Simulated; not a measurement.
## Sensitivity of a calculation on a sheet of LiBr (2 atoms in the cell) to its settings

```
CELL_PARAMETERS angstrom
      4.08110     0.00000     0.00000
     -2.04055     3.53434     0.00000
      0.00000     0.00000    14.00000
ATOMIC_POSITIONS crystal
  Li 0.66667 0.33333 0.50000
  Br 0.33333 0.66667 0.50000
```

Base run A: PBE, harder PAW files (source: dft), self-consistent single point.

Its settings: basis.ecutwfc = 57.3 Ry; kpoints.mp_grid.grid = 9 9 1; hamiltonian.xc = pbe; hamiltonian.pseudopotentials = {kind: paw, source: dft}; scf.occupations.method = gaussian; scf.occupations.width = 0.0073 Ry.

The starting cell was generated: these elements placed on a structure prototype, without a prior relaxation; it need not be a known phase or ordering of this composition. Its lattice was rescaled in the plane by a random factor within 2.5 % of one. The cutoff lies below the one recommended for these files.

ΔF is the free energy per atom less that of run A. A dash stands where there is no value to compare (another energy zero or no entropy term, no result, no spin, no clean gap, or a mesh too coarse for one). Total energies depend on the potentials, the functional and any Hubbard or dispersion term, so they are compared only between runs that share all of them.

Run A gave: gap on the mesh (eV) 5.458; k-points 12; valence electrons 20.

Runs:
- B: hamiltonian.xc: pbe → revpbe [revPBE]
- C: 2 x 2 x 1 supercell, mesh divided and rounded up; kpoints.mp_grid.grid: 9 9 1 → 5 5 1
- D: scf.occupations.method: gaussian → fermi_dirac; scf.occupations.width: 0.0073 Ry → 0.022 Ry
- E: vacuum of 15 angstrom (first run: 14 Å)
- F: scf.convergence.dr2_threshold: default (1e-07 eV) → 0.01 eV
- G: crystal.symmetry.detect: default → false
- H: scf.mixing.preconditioner: default (the program chose Resta) → kerker; scf.mixing.q_tf: default → 1.5
- I: scf.mixing.algorithm: default (the program chose MSR1) → msr1; scf.mixing.ndim: default → 2

Task: What does run B change against A?

Result: The gap on the mesh goes from 5.458 to 5.521 eV.

```
run  ΔF (meV/atom)  gap on the mesh (eV)  k-points  valence electrons
---  -------------  --------------------  --------  -----------------
A             0.00                 5.458        12                 20
B                –                 5.521        12                 20
C             0.00                 5.469         5                 80
D            -0.02                 5.458        12                 20
E             0.00                 5.462        12                 20
F             0.53                 5.460        12                 20
G             0.00                 5.458        41                 20
H             0.00                 5.458        12                 20
I             0.00                 5.458        12                 20
```

Keys are those of the program.
